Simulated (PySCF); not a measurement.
Gas-phase reaction: 4 SnH2 + O2 ⇌ 2 SnH4 + Sn2O2

Computed with PySCF (xtb for GFN2) and rigid-rotor harmonic-oscillator thermochemistry at 1 bar. † marks an energy on the PBE0/def2-TZVP geometry and frequencies; other levels use their own. Open shells (unrestricted): O2 (multiplicity 3); the rest are closed-shell singlets. GFN2 has no spin-polarisation term. Sn: scalar-relativistic def2 core potential, no spin-orbit coupling. SnH2, Sn2O2: computed as isolated molecules; such fragments, hydroxides, amides, oligomers or adducts are transient or little studied in the gas. The harmonic model lacks anharmonicity and excited electronic states, which grow with temperature; levels with a mode under 35 cm⁻¹ are left out.

ΔH° and ΔS° at 298 K: BLYP/def2-TZVP† -780 kJ, -352 J/K; GFN2-xTB -659 kJ, -344 J/K; HF/def2-TZVP† -710 kJ, -352 J/K.

Problem. With the heat capacities included, give log10 K (1 bar) at 500, 600, 1000, 1200, 2500 K from BLYP/def2-TZVP†, GFN2-xTB, HF/def2-TZVP†.

Solution. 
```json
[
 {"T (K)": "500", "BLYP/def2-TZVP†": "63.1", "GFN2-xTB": "50.9", "HF/def2-TZVP†": "55.8"},
 {"T (K)": "600", "BLYP/def2-TZVP†": "49.5", "GFN2-xTB": "39.4", "HF/def2-TZVP†": "43.4"},
 {"T (K)": "1000", "BLYP/def2-TZVP†": "22.6", "GFN2-xTB": "16.6", "HF/def2-TZVP†": "18.9"},
 {"T (K)": "1200", "BLYP/def2-TZVP†": "15.9", "GFN2-xTB": "11.0", "HF/def2-TZVP†": "12.8"},
 {"T (K)": "2500", "BLYP/def2-TZVP†": "-1.1", "GFN2-xTB": "-3.5", "HF/def2-TZVP†": "-2.6"}
]
```
